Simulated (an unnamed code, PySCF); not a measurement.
Breaking a bond: F2, singlet.

- NEVPT2 = SC NEVPT2 on CASSCF(14,8)/cc-pVTZ, frozen core run with the unnamed code
- UCCSD(T) = CCSD(T) on UHF/cc-pVTZ, frozen core in the unnamed code
- NEVPT4(SD) = FIC NEVPT4(SD) on CASSCF(14,8)/cc-pVTZ, frozen core (unnamed code)
- UKS-B3LYP/3-21G = unrestricted B3LYP/3-21G in PySCF 2.14.0
- UCCSDT(Q) = unnamed code with CCSDT(Q) on UHF/cc-pVTZ, frozen core

Energies are in kcal/mol, each relative to the lowest point of its own curve near equilibrium.

| R / Å | NEVPT2 | UCCSD(T) | NEVPT4(SD) | UKS-B3LYP/3-21G | UCCSDT(Q) |
|---|---|---|---|---|---|
| 1.03 | 134.7 | 136.4 | 137.1 | ? | 137.9 |
| 1.11 | 66.5 | 68.5 | 69.1 | 114.4 | 69.8 |
| 1.17 | 35.6 | 37.4 | 38.0 | 68.7 | 38.7 |
| 1.25 | 12.1 | 13.3 | 14.0 | 29.9 | 14.5 |
| 1.29 | 5.8 | 6.5 | 7.2 | 17.7 | 7.6 |
| 1.33 | 2.0 | 2.2 | 3.0 | ? | 3.2 |
| 1.38 | 0.1 | 0.2 | 0.4 | 2.8 | 0.5 |
| 1.40 | 0.0 | 0.0 | 0.0 | 1.4 | 0.0 |
| 1.44 | 0.7 | 0.6 | ? | 0.0 | 0.0 |
| 1.49 | 2.8 | 2.6 | 1.5 | 0.6 | ? |
| 1.58 | 8.5 | 8.7 | 6.0 | 6.5 | 5.4 |
| 1.71 | 17.8 | 20.0 | 13.8 | 20.0 | — |
| 1.87 | 27.4 | 29.6 | 22.1 | 31.5 | — |
| 2.06 | 34.5 | 33.3 | ? | 38.8 | — |
| 2.26 | 38.2 | 33.9 | 31.7 | 42.9 | — |
| 2.49 | ? | 33.8 | 33.4 | 45.3 | — |
| 2.72 | 40.8 | 33.7 | 34.1 | 46.5 | — |
| 3.02 | 41.0 | 33.6 | 34.4 | 47.1 | — |
| 3.36 | 41.0 | 33.7 | 34.5 | 47.3 | — |
| 3.70 | 41.0 | 33.8 | 34.5 | 47.3 | — |
| 4.09 | 41.0 | 33.8 | 34.5 | 47.3 | — |
| 4.81 | 41.0 | 33.9 | 34.5 | 47.3 | — |
| 5.56 | 41.0 | 33.9 | 34.5 | 47.3 | — |

### Question
Complete the blanks.

### Answer

- 1.03, UKS-B3LYP/3-21G: 205.6
- 1.33, UKS-B3LYP/3-21G: 9.2
- 1.44, NEVPT4(SD): 0.1
- 1.49, UCCSDT(Q): 1.2
- 2.06, NEVPT4(SD): 28.3
- 2.49, NEVPT2: 40.1

Dashes: no converged value, or the column stops at the first point that the program doubted or that broke a chosen test of continuity, which isn't proof of a fault.

The unrestricted determinant behind UCCSD(T), UCCSDT(Q) is spin-contaminated at 1.38 to 5.56 Å (<S²> up to 1.0, against 0.00 for a pure singlet). The unrestricted determinant behind UKS-B3LYP/3-21G is spin-contaminated at 1.71 to 5.56 Å (<S²> up to 1.0, against 0.00 for a pure singlet).
